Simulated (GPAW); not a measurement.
# Magnetic state of GdBRh3 from several starts, part 2 of 2

Aim: find out whether GdBRh3 carries moments, and which collinear order costs least.

GPAW 26.7.0; PBE with U = 6 eV on Gd f; plane waves with GPAW's PAW setups, scalar-relativistic.

So far. Step 2 (Order 1, typed as ferro +): After 18 cycles the largest moment stands at 6.95 μB.

## 3. Run 2 (antiferro q=(1/2,1/2,1/2) +-)

Another pattern of signs weighs the neighbour shells otherwise.

This order needs a doubled cell of 10 atoms. Its mesh is chosen so that both cells sample the same points.

Input file order2.py:

```python
import json
import numpy as np
from ase import Atoms
from ase.parallel import paropen, parprint
from gpaw import GPAW

atoms = Atoms(['Gd', 'Gd', 'B', 'B', 'Rh', 'Rh', 'Rh', 'Rh', 'Rh', 'Rh'],
    cell=[[8.366, 0.0, 0.0],
         [4.183, 4.183, 0.0],
         [4.183, 0.0, 4.183]],
    scaled_positions=[[0.0, 0.0, 0.0],
         [0.5, 0.0, 0.0],
         [0.75, 0.5, 0.5],
         [0.25, 0.5, 0.5],
         [0.5, 0.5, 0.5],
         [0.0, 0.5, 0.5],
         [0.0, 0.0, 0.5],
         [0.5, 0.0, 0.5],
         [0.0, 0.5, 0.0],
         [0.5, 0.5, 0.0]],
    pbc=True,
    magmoms=[7.0, -7.0, 0.0, 0.0, 0.0, 0.0, 0.0, 0.0, 0.0, 0.0])
atoms.calc = GPAW(mode={'name': 'pw', 'ecut': 700},
    xc='PBE',
    kpts={'size': (4, 8, 8), 'gamma': True},
    occupations={'name': 'fermi-dirac', 'width': 0.05},
    convergence={'density': 1e-05, 'energy': 1e-05},
    maxiter=200,
    setups={'Gd': ':f,6.0'},
    symmetry={'tolerance': 1e-4},
    txt='order2.txt')
e = atoms.get_potential_energy(force_consistent=True)
res = {'free_energy': e, 'energy_sigma0': atoms.get_potential_energy(), 'fermi_energy': atoms.calc.get_fermi_level()}
res['moments'] = atoms.get_magnetic_moments().tolist()
res['total'] = atoms.get_magnetic_moment()
parprint('site moments (muB):', np.round(res['moments'], 3))
parprint(f"total moment: {res['total']:.3f} muB")
parprint(f'free energy: {e:.6f} eV')
atoms.calc.write('order2.gpw')
with paropen('results.json', 'w') as f:
    json.dump(res, f)
```

The run is started by

```console
OMP_NUM_THREADS=1 mpirun -n 4 gpaw python order2.py > order2.log
```

Log:

```text
UserWarning: Initial realspace grid (54,40,40) inconsistent with symmetries.
UserWarning: Initial realspace grid (54,40,40) inconsistent with symmetries.
UserWarning: Initial realspace grid (54,40,40) inconsistent with symmetries.
UserWarning: Initial realspace grid (54,40,40) inconsistent with symmetries.
UserWarning: Using symmetrized grid: (54,54,54).

UserWarning: Using symmetrized grid: (54,54,54).

UserWarning: Using symmetrized grid: (54,54,54).

UserWarning: Using symmetrized grid: (54,54,54).

site moments (muB): [ 6.948 -6.948 -0.    -0.     0.     0.     0.     0.     0.     0.   ]
total moment: 0.000 muB
free energy: -91.732306 eV

--- order2.txt ---
Input parameters:
  mode=PW(ecut=700),
  convergence={'density': 1e-05, 'energy': 1e-05},
  kpts=MonkhorstPack(size=(4, 8, 8), gamma=True),
  maxiter=200,
  occupations=Occupations(name='fermi-dirac', width=0.05),
  setups={'Gd': ':f,6.0'},
  symmetry=Symmetry(tolerance=0.0001),
  xc=XC(name='PBE')

Diagonalizing LCAO Hamiltonian
Converting LCAO to pw mode

                   Rh   B    Rh    B
             Rh        Rh
              Rh        Rh
       Gd         Gd

Atoms  # Å, Bohr magnetons
|   | symbol |         x |        y |        z |    initial magnetic moments |
|---|--------|-----------|----------|----------|-----------------------------|
| 0 |     Gd |  0.000000 | 0.000000 | 0.000000 | ( 0.0000,  0.0000,  7.0000) |
| 1 |     Gd |  4.183000 | 0.000000 | 0.000000 | ( 0.0000,  0.0000, -7.0000) |
| 2 |      B | 10.457500 | 2.091500 | 2.091500 | ( 0.0000,  0.0000,  0.0000) |
| 3 |      B |  6.274500 | 2.091500 | 2.091500 | ( 0.0000,  0.0000,  0.0000) |
| 4 |     Rh |  8.366000 | 2.091500 | 2.091500 | ( 0.0000,  0.0000,  0.0000) |
| 5 |     Rh |  4.183000 | 2.091500 | 2.091500 | ( 0.0000,  0.0000,  0.0000) |
| 6 |     Rh |  2.091500 | 0.000000 | 2.091500 | ( 0.0000,  0.0000,  0.0000) |
| 7 |     Rh |  6.274500 | 0.000000 | 2.091500 | ( 0.0000,  0.0000,  0.0000) |
| 8 |     Rh |  2.091500 | 2.091500 | 0.000000 | ( 0.0000,  0.0000,  0.0000) |
| 9 |     Rh |  6.274500 | 2.091500 | 0.000000 | ( 0.0000,  0.0000,  0.0000) |

Unit cell  # Å
| periodic |        x |        y |        z |  lengths |    angles |
|----------|----------|----------|----------|----------|-----------|
|      yes | 8.366000 | 0.000000 | 0.000000 | 8.366000 | 60.000000 |
|      yes | 4.183000 | 4.183000 | 0.000000 | 5.915655 | 45.000000 |
|      yes | 4.183000 | 0.000000 | 4.183000 | 5.915655 | 45.000000 |

Number of symmetries: 16

BZ-sampling:
  Number of BZ points: 256
  Number of IBZ points: 39

  Monkhorst-Pack size: [4, 8, 8]
  Monkhorst-Pack shift: [0.125, 0.0625, 0.0625]

Plane wave coefficients: 6183
Cutoff: 700.0 eV

Spin-components: 2 (collinear spins)
Bands:           84
Projectors:      62
Spin-degeneracy: 1
Datatype:        complex128

Parallelization:
  kpt:    4
  domain: 1
  band:   1

Density:
  Valence electrons: 132.0
  Components: 2
  Grid points: [54 54 54]
  Charge: 0.0  # |e|

Potential:
  Grid points: [54 54 54]

[... setups left out ...]
Reference energy: -1395550.008986  # eV

eigensolver:
  PPCG
  Converge bands: occupied
  niter=2

density mixing:
  MSR1-Mixer
  Pratt-step length: 0.05
  Maximum mixing coefficient: 0.75
  Old densities: 10
  SVD Regularization: 0.005
  Good broyden scale: 1.0
  Trust region scale: 1.0
  Backstep threshold: 4.0
  History deletion threshold: 6.0
  Fourier metric: weight=20.0, sigma=0.015

occupation numbers:
  Fermi-Dirac:
    width: 0.0500  # eV

poisson solver:
  ecut: 5600.0  # eV

xc functional:
  name: PBE with 2 nearest neighbor stencil

convergence criteria:
- Maximum integral of absolute [dens]ity change: 1e-05 electrons / valence electron
- Maximum [total energy] change in last 3 cyles: 1e-05 eV / valence electron
- Maximum integral of absolute [eigenst]ate change: 4e-08 eV^2 / valence electron
maximum number of iterations: 200

SCF iterations
|iter     |      energy | eigst |  dens |  magmom |
|---------|-------------|-------|-------|---------|
|iter:   1|       0s | -108.574498 | +1.11 |       |  +0.0000|
|iter:   2|      24s |  -99.501609 | -0.10 | -0.85 |  -0.0000|
|iter:   3|      48s |  -96.626929 | -0.73 | -1.03 |  -0.0000|
|iter:   4|      72s |  -92.798607 | -0.39 | -1.12 |  -0.0000|
|iter:   5|      96s |  -91.833730 | -0.67 | -1.40 |  -0.0000|
|iter:   6|     119s |  -91.670985 | -1.21 | -1.64 |  +0.0000|
|iter:   7|     143s |  -91.718071 | -1.30 | -1.92 |  +0.0000|
|iter:   8|     167s |  -91.711987 | -2.52 | -2.32 |  +0.0000|
|iter:   9|     190s |  -91.705177 | -2.97 | -2.48 |  -0.0000|
|iter:  10|     214s |  -91.703743 | -3.67 | -2.79 |  +0.0000|
|iter:  11|     237s |  -91.702220 | -4.04 | -2.86 |  +0.0000|
|iter:  12|     261s |  -91.697653 | -3.02 | -2.94 |  +0.0000|
|iter:  13|     285s |  -91.698507 | -4.12 | -3.05 |  +0.0000|
|iter:  14|     308s |  -91.698456c| -4.96 | -3.51 |  +0.0000|
|iter:  15|     332s |  -91.698462c| -5.55 | -3.85 |  +0.0000|
|iter:  16|     355s |  -91.698464c| -6.35 | -4.46 |  +0.0000|
|iter:  17|     379s |  -91.698465c| -6.85 | -4.86 |  +0.0000|
|iter:  18|     398s |  -91.698465c| -7.36 | -5.34c|  +0.0000|
|iter:  19|     412s |  -91.698465c| -7.66c| -5.74c|  +0.0000|

Converged in 19 steps
Energy contributions relative to reference atoms: (reference = -1395550.008986)

Energy contributions:
  Kinetic:          98.270991
  Coulomb:         -98.050382
  Zero:             -1.673774
  External:          0.000000
  Xc:              -90.211459
  Entropy:          -0.067682
  Spinorbit:         0.000000
  ----------------------------
  Free energy:     -91.732306
  Extrapolated:    -91.698465

dipole moment: (-265.821433, -71.864563, -71.864563)  # |e|*Ang

Total magnetic moment: (0.000000, 0.000000, 0.000000)

Local magnetic moments
|        x |        y |         z |
|----------|----------|-----------|
| 0.000000 | 0.000000 |  6.947980 |  # Gd   0
| 0.000000 | 0.000000 | -6.947980 |  # Gd   1
| 0.000000 | 0.000000 | -0.000000 |  # B    2
| 0.000000 | 0.000000 | -0.000000 |  # B    3
| 0.000000 | 0.000000 |  0.000000 |  # Rh   4
| 0.000000 | 0.000000 |  0.000000 |  # Rh   5
| 0.000000 | 0.000000 |  0.000000 |  # Rh   6
| 0.000000 | 0.000000 |  0.000000 |  # Rh   7
| 0.000000 | 0.000000 |  0.000000 |  # Rh   8
| 0.000000 | 0.000000 |  0.000000 |  # Rh   9

Fermi level: 11.100
Eigenvalues  # (at kpt = [0.000, 0.000, 0.000])
| band index |      eig [eV] | occ [0-1] |      eig [eV] | occ [0-1] |
|------------|---------------|-----------|---------------|-----------|
|          0 |       -35.414 |     1.000 |       -35.414 |     1.000 |
|        ... |               |           |               |           |
|         53 |         9.314 |     1.000 |         9.314 |     1.000 |
|         54 |         9.836 |     1.000 |         9.836 |     1.000 |
|         55 |         9.836 |     1.000 |         9.836 |     1.000 |
|         56 |         9.884 |     1.000 |         9.884 |     1.000 |
|         57 |         9.884 |     1.000 |         9.884 |     1.000 |
|         58 |        10.488 |     1.000 |        10.488 |     1.000 |
|         59 |        10.488 |     1.000 |        10.488 |     1.000 |
|         60 |        10.488 |     1.000 |        10.488 |     1.000 |
|         61 |        11.214 |     0.093 |        11.214 |     0.093 |
|         62 |        11.214 |     0.093 |        11.214 |     0.093 |
|         63 |        11.214 |     0.093 |        11.214 |     0.093 |
|         64 |        11.371 |     0.004 |        11.371 |     0.004 |
|         65 |        11.378 |     0.004 |        11.378 |     0.004 |
|         66 |        11.378 |     0.004 |        11.378 |     0.004 |
|         67 |        11.378 |     0.004 |        11.378 |     0.004 |
|         68 |        13.086 |     0.000 |        13.086 |     0.000 |
|        ... |               |           |               |           |
|         83 |        17.301 |     0.000 |        17.301 |     0.000 |

No gap
No difference between direct/indirect transitions
```

It took 8 min on 4 MPI ranks of Intel Xeon 6975P-C (Granite Rapids), shared host; peak memory 3.8 GiB.

Spin moment in the augmentation sphere by atom:

| atom | spin moment in the augmentation sphere (μB) |
| --- | --- |
| Gd1 | 6.95 |
| Gd2 | -6.95 |
| B3 | 0.00 |
| B4 | 0.00 |
| Rh5 | 0.00 |
| Rh6 | 0.00 |
| Rh7 | 0.00 |
| Rh8 | 0.00 |
| Rh9 | 0.00 |
| Rh10 | 0.00 |

Numbers from this step:

```
magnetization : 0 μB
final state   : antiferromagnetic
```

It lies 1.51 meV a seeded atom over the first start, and its largest moment is 6.95 μB against 6.95 μB.

## 4. Order 3, typed as antiferro q=(0,0,1/2) +-

An opposed order shows whether the pairs that it reverses prefer unlike signs.

This order needs a doubled cell of 10 atoms. Its mesh is chosen so that both cells sample the same points.

Input file order3.py:

```python
import json
import numpy as np
from ase import Atoms
from ase.parallel import paropen, parprint
from gpaw import GPAW

atoms = Atoms(['Gd', 'Gd', 'B', 'B', 'Rh', 'Rh', 'Rh', 'Rh', 'Rh', 'Rh'],
    cell=[[4.183, 0.0, 0.0],
         [0.0, 4.183, 0.0],
         [0.0, 0.0, 8.366]],
    scaled_positions=[[0.0, 0.0, 0.0],
         [0.0, 0.0, 0.5],
         [0.5, 0.5, 0.25],
         [0.5, 0.5, 0.75],
         [0.0, 0.5, 0.25],
         [0.0, 0.5, 0.75],
         [0.5, 0.0, 0.25],
         [0.5, 0.0, 0.75],
         [0.5, 0.5, 0.0],
         [0.5, 0.5, 0.5]],
    pbc=True,
    magmoms=[7.0, -7.0, 0.0, 0.0, 0.0, 0.0, 0.0, 0.0, 0.0, 0.0])
atoms.calc = GPAW(mode={'name': 'pw', 'ecut': 700},
    xc='PBE',
    kpts={'size': (8, 8, 4), 'gamma': True},
    occupations={'name': 'fermi-dirac', 'width': 0.05},
    convergence={'density': 1e-05, 'energy': 1e-05},
    maxiter=200,
    setups={'Gd': ':f,6.0'},
    symmetry={'tolerance': 1e-4},
    txt='order3.txt')
e = atoms.get_potential_energy(force_consistent=True)
res = {'free_energy': e, 'energy_sigma0': atoms.get_potential_energy(), 'fermi_energy': atoms.calc.get_fermi_level()}
res['moments'] = atoms.get_magnetic_moments().tolist()
res['total'] = atoms.get_magnetic_moment()
parprint('site moments (muB):', np.round(res['moments'], 3))
parprint(f"total moment: {res['total']:.3f} muB")
parprint(f'free energy: {e:.6f} eV')
atoms.calc.write('order3.gpw')
with paropen('results.json', 'w') as f:
    json.dump(res, f)
```

The run is started by

```console
OMP_NUM_THREADS=1 mpirun -n 4 gpaw python order3.py > order3.log
```

Log:

```text
site moments (muB): [ 6.949 -6.949 -0.    -0.     0.     0.     0.     0.    -0.028  0.028]
total moment: 0.000 muB
free energy: -91.731577 eV

--- order3.txt ---
Input parameters:
  mode=PW(ecut=700),
  convergence={'density': 1e-05, 'energy': 1e-05},
  kpts=MonkhorstPack(size=(8, 8, 4), gamma=True),
  maxiter=200,
  occupations=Occupations(name='fermi-dirac', width=0.05),
  setups={'Gd': ':f,6.0'},
[...]
|         59 |         9.996 |     1.000 |         9.996 |     1.000 |
[...]
|         69 |        12.955 |     0.000 |        12.955 |     0.000 |
|         70 |        12.955 |     0.000 |        12.955 |     0.000 |
|         71 |        14.364 |     0.000 |        14.364 |     0.000 |
|        ... |               |           |               |           |
|         83 |        17.066 |     0.000 |        17.067 |     0.000 |

No gap
No difference between direct/indirect transitions


[key lines of the parts left out:]
Free energy:     -91.731577
Converged in 20 steps
dipole moment: (-71.864367, -71.864367, -71.864494)  # |e|*Ang
Fermi level: 11.101
```

It took 4.3 min on 4 MPI ranks; peak memory 2.1 GiB.

Spin moment in the augmentation sphere by atom:

| atom | spin moment in the augmentation sphere (μB) |
| --- | --- |
| Gd1 | 6.95 |
| Gd2 | -6.95 |
| B3 | 0.00 |
| B4 | 0.00 |
| Rh5 | 0.00 |
| Rh6 | 0.00 |
| Rh7 | 0.00 |
| Rh8 | 0.00 |
| Rh9 | -0.03 |
| Rh10 | 0.03 |

Read from the output:

```yaml
magnetization: 0 μB
final_state: antiferromagnetic
```

It lies 1.88 meV a seeded atom over the first start, and its largest moment is 6.95 μB against 6.95 μB.

## 5. Order 4, typed as antiferro q=(0,1/2,1/2) +-

An opposed order shows whether the pairs that it reverses prefer unlike signs.

The cell is doubled to 10 atoms to hold this order. Its mesh is chosen so that both cells sample the same points.

Input file order4.py:

```python
import json
import numpy as np
from ase import Atoms
from ase.parallel import paropen, parprint
from gpaw import GPAW

atoms = Atoms(['Gd', 'Gd', 'B', 'B', 'Rh', 'Rh', 'Rh', 'Rh', 'Rh', 'Rh'],
    cell=[[4.183, 0.0, 0.0],
         [0.0, 8.366, 0.0],
         [0.0, 4.183, 4.183]],
    scaled_positions=[[0.0, 0.0, 0.0],
         [0.0, 0.5, 0.0],
         [0.5, 0.0, 0.5],
         [0.5, 0.5, 0.5],
         [0.0, 0.0, 0.5],
         [0.0, 0.5, 0.5],
         [0.5, 0.75, 0.5],
         [0.5, 0.25, 0.5],
         [0.5, 0.25, 0.0],
         [0.5, 0.75, 0.0]],
    pbc=True,
    magmoms=[7.0, -7.0, 0.0, 0.0, 0.0, 0.0, 0.0, 0.0, 0.0, 0.0])
atoms.calc = GPAW(mode={'name': 'pw', 'ecut': 700},
    xc='PBE',
    kpts={'size': (8, 4, 8), 'gamma': True},
    occupations={'name': 'fermi-dirac', 'width': 0.05},
    convergence={'density': 1e-05, 'energy': 1e-05},
    maxiter=200,
    setups={'Gd': ':f,6.0'},
    symmetry={'tolerance': 1e-4},
    txt='order4.txt')
e = atoms.get_potential_energy(force_consistent=True)
res = {'free_energy': e, 'energy_sigma0': atoms.get_potential_energy(), 'fermi_energy': atoms.calc.get_fermi_level()}
res['moments'] = atoms.get_magnetic_moments().tolist()
res['total'] = atoms.get_magnetic_moment()
parprint('site moments (muB):', np.round(res['moments'], 3))
parprint(f"total moment: {res['total']:.3f} muB")
parprint(f'free energy: {e:.6f} eV')
atoms.calc.write('order4.gpw')
with paropen('results.json', 'w') as f:
    json.dump(res, f)
```

The run is started by

```console
OMP_NUM_THREADS=1 mpirun -n 4 gpaw python order4.py > order4.log
```

Log:

```text
UserWarning: Initial realspace grid (27,54,40) inconsistent with symmetries.
UserWarning: Initial realspace grid (27,54,40) inconsistent with symmetries.
UserWarning: Initial realspace grid (27,54,40) inconsistent with symmetries.
UserWarning: Initial realspace grid (27,54,40) inconsistent with symmetries.
UserWarning: Using symmetrized grid: (27,54,54).

UserWarning: Using symmetrized grid: (27,54,54).

[...]
|         60 |        10.244 |     1.000 |        10.244 |     1.000 |
[...]
|         70 |        12.740 |     0.000 |        12.740 |     0.000 |
|         71 |        14.372 |     0.000 |        14.372 |     0.000 |
|         72 |        14.372 |     0.000 |        14.372 |     0.000 |
|        ... |               |           |               |           |
|         83 |        17.676 |     0.000 |        17.676 |     0.000 |

No gap
No difference between direct/indirect transitions

[key lines of the parts left out:]
Free energy:     -91.732175
Converged in 19 steps
dipole moment: (-71.864574, -156.607434, -71.864511)  # |e|*Ang
Fermi level: 11.101
```

The job ended after 8.6 min (4 MPI ranks; peak memory 3.1 GiB).

Read from the output:

```yaml
magnetization: 0 μB
final_state: antiferromagnetic
largest_moment: 6.950 μB
```

It lies 1.58 meV a seeded atom over the first start, and its largest moment is 6.95 μB against 6.95 μB.

## 6. Start 5: no spin polarisation

A run without seeds gives the energy of the state without moments.

Input file nospin.py:

```python
import json
import numpy as np
from ase import Atoms
from ase.parallel import paropen, parprint
from gpaw import GPAW

atoms = Atoms(['Gd', 'B', 'Rh', 'Rh', 'Rh'],
    cell=[[4.183, 0.0, 0.0],
         [0.0, 4.183, 0.0],
         [0.0, 0.0, 4.183]],
    scaled_positions=[[0.0, 0.0, 0.0],
         [0.5, 0.5, 0.5],
         [0.0, 0.5, 0.5],
         [0.5, 0.0, 0.5],
         [0.5, 0.5, 0.0]],
    pbc=True)
atoms.calc = GPAW(mode={'name': 'pw', 'ecut': 700},
    xc='PBE',
    kpts={'size': (8, 8, 8), 'gamma': True},
    occupations={'name': 'fermi-dirac', 'width': 0.05},
    convergence={'density': 1e-05, 'energy': 1e-05},
    maxiter=200,
    setups={'Gd': ':f,6.0'},
    symmetry={'tolerance': 1e-4},
    txt='nospin.txt')
e = atoms.get_potential_energy(force_consistent=True)
res = {'free_energy': e, 'energy_sigma0': atoms.get_potential_energy(), 'fermi_energy': atoms.calc.get_fermi_level()}
parprint(f'free energy: {e:.6f} eV')
atoms.calc.write('nospin.gpw')
with paropen('results.json', 'w') as f:
    json.dump(res, f)
```

The run is started by

```console
OMP_NUM_THREADS=1 mpirun -n 4 gpaw python nospin.py > nospin.log
```

Log:

```text
free energy: -33.682998 eV

--- nospin.txt ---
Input parameters:
  mode=PW(ecut=700),
  convergence={'density': 1e-05, 'energy': 1e-05},
  kpts=MonkhorstPack(size=(8, 8, 8), gamma=True),
  maxiter=200,
  occupations=Occupations(name='fermi-dirac', width=0.05),
  setups={'Gd': ':f,6.0'},
  symmetry=Symmetry(tolerance=0.0001),
  xc=XC(name='PBE')

Diagonalizing LCAO Hamiltonian
Converting LCAO to pw mode
    .---------.
[...]
|        ... |               |           |
|         24 |         9.658 |     2.000 |
|         25 |         9.814 |     2.000 |
|         26 |        10.311 |     2.000 |
|         27 |        10.311 |     2.000 |
[...]
|         37 |        14.687 |     0.000 |
|         38 |        14.687 |     0.000 |
|         39 |        15.099 |     0.000 |
|        ... |               |           |
|         43 |        18.326 |     0.000 |

No gap
No difference between direct/indirect transitions

[key lines of the parts left out:]
Free energy:     -33.682998
Converged in 22 steps
dipole moment: (-35.585052, -35.585052, -35.585052)  # |e|*Ang
Fermi level: 10.803
```

The job ended after 34 s (4 MPI ranks; peak memory 1.1 GiB).

This step gave:

```yaml
final_state: non-magnetic (no spin polarisation)
```

It lies 12185 meV a seeded atom over the first start.

## 7. Ranking

These are free energies at a smearing of 0.05 eV, so its entropy term is in the differences. They are divided by the number of seeded atoms, so that cells of unlike size compare. Wavevectors q in the names are fractions of the reciprocal vectors of the first run's cell.

Orders:

| start | final state | typed order kept | energy over the lowest (meV a seeded atom) | largest site moment (μB) | net moment (μB a primitive cell) | mesh matched | CPU time (s) |
| --- | --- | --- | --- | --- | --- | --- | --- |
| ferro + | ferromagnetic | yes | 0 | 6.952 | 6.859 | yes | 220 |
| antiferro q=(1/2,1/2,1/2) +- | antiferromagnetic | yes | 1.511 | 6.948 | 0 | yes | 1918 |
| antiferro q=(0,0,1/2) +- | antiferromagnetic | yes | 1.876 | 6.949 | 0 | yes | 1030 |
| antiferro q=(0,1/2,1/2) +- | antiferromagnetic | yes | 1.577 | 6.95 | 0 | yes | 2059 |
| no spin polarisation | non-magnetic | - | 12185 | 0 | 0 | yes | 133.4 |

## 8. What came out

```json
{
 "lowest state found": "ferromagnetic (typed ferro +)",
 "largest site moment": "6.95 μB",
 "next state": "antiferromagnetic, 1.51 meV a seeded atom higher",
 "run without spin seeds, over the lowest": "12185 meV a seeded atom"
}
```

**Reading.** The lowest state found is ferromagnetic, reached from the start ferro +, with moments up to 6.95 μB. The two lowest states lie so close that the mesh, the functional or spin–orbit coupling could swap them. Under a U a spinless open shell is left with part-filled orbitals, which the U penalises, so its energy is no clean measure of what the moments gain. Only 5 starts are shown; other collinear patterns, canted and longer-period orders are not. The f shell is half filled, so the spin-only picture is fair.

[Logs and program files are shortened in this print: banners, set-up blocks, solver, clock and traceback lines can be left out without a mark of their own.]

[Logs are printed without paths, hosts, clocks, repeated set-up lines and the standing remarks that a program may print on its own settings, such as how far it seeks lower states.]

[Hosts, paths, dates, database ids (printed as entryN), source tags and the programs' standing remarks are cut or masked in the printed files.]

[Where a cell is said to come from a database of computed structures, the database is the Materials Project.]
